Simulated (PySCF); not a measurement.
Gas-phase reaction: B₂O + 2 Cl + H ⇌ BCl₂OH + B

Computed with PySCF and rigid-rotor harmonic-oscillator thermochemistry at 1 bar. S°(298 K) at PBE0/def2-TZVP differs from the NASA 1993 table for B₂O (+19 J/mol/K); whether the harmonic model or the table's entry is off was not settled. † marks an energy on the PBE0/def2-TZVP geometry and frequencies; other levels use their own. MP2 freezes the core. 6-31G* has spherical d functions here. Open shells (unrestricted): Cl (multiplicity 2, electronic degeneracy 6), H (multiplicity 2), B (multiplicity 2, electronic degeneracy 6); the rest are closed-shell singlets. Spin-orbit splitting is ignored; it lowers the true energy and changes the entropy of Cl, B. BCl₂OH: computed as isolated molecules; such fragments, hydroxides, amides, oligomers or adducts are transient or little studied in the gas. MP2 isn't extrapolated to the basis-set limit; its ΔH°(298 K) is -669.0 kJ in def2-SVP and -706.0 kJ in def2-TZVPP. The harmonic model lacks anharmonicity and excited electronic states, which grow with temperature; levels with a mode under 35 cm⁻¹ are left out. Strong static correlation: B₂O. Internal rotation in BCl₂OH is treated as a harmonic vibration of one conformer, which makes the entropy rough. Soft modes under 120 cm⁻¹ make the harmonic entropy rough for B₂O.

```csv
level,"ΔE electronic, kJ","ΔH°(298 K), kJ","ΔS°(298 K), J/K","ΔG°(1800 K), kJ"
HF/6-31G*,-506,-475,-238,-25
HF/def2-TZVP†,-520,-491,-249,-22
MP2/def2-SVP†,-698,-669,-249,-200
MP2/def2-TZVPP†,-735,-706,-249,-237
PBE/def2-SVP,-741,-713,-231,-278
PBE0/def2-QZVP†,-727,-697,-249,-229
PBE0/def2-SVP†,-735,-706,-249,-237
LDA/def2-TZVP†,-842,-813,-249,-344
ωB97X-V/def2-TZVP†,-715,-686,-249,-217
```
ΔH° is lowest at LDA/def2-TZVP† and highest at HF/6-31G*. No reference value is set beside these.
